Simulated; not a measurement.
A run for the program: R-SVWN5/def2-TZVPP on CH4O2Pb (SMILES C[O][Pb][OH]), a point of a torsion scan. Elements past Kr take the def2 small-core potentials; no spin–orbit coupling.

Input for the program:
```yaml
crystal:
  periodic: [false, false, false]
  atoms:
    - {symbol: C, position_ang: [-1.33968485, 0.14082013, 0.43966805]}
    - {symbol: O, position_ang: [-0.65092758, 1.10725308, 1.15244157]}
    - {symbol: Pb, position_ang: [-0.44831008, 3.12916233, 1.62093004]}
    - {symbol: O, position_ang: [-1.98114807, 4.13936935, 0.57731529]}
    - {symbol: H, position_ang: [-0.77909804, -0.13367576, -0.46350949]}
    - {symbol: H, position_ang: [-2.33604164, 0.48308521, 0.13201028]}
    - {symbol: H, position_ang: [-1.45713789, -0.75926568, 1.05649086]}
    - {symbol: H, position_ang: [-2.64444080, 3.78054296, -0.00410439]}
basis:
  gaussian:
    orbitals: def2-TZVPP
hamiltonian:
  xc: {name: SVWN5}
scf: {lower_state_search: off}
```

Give the final energy of this run.

-382.2457 hartree.
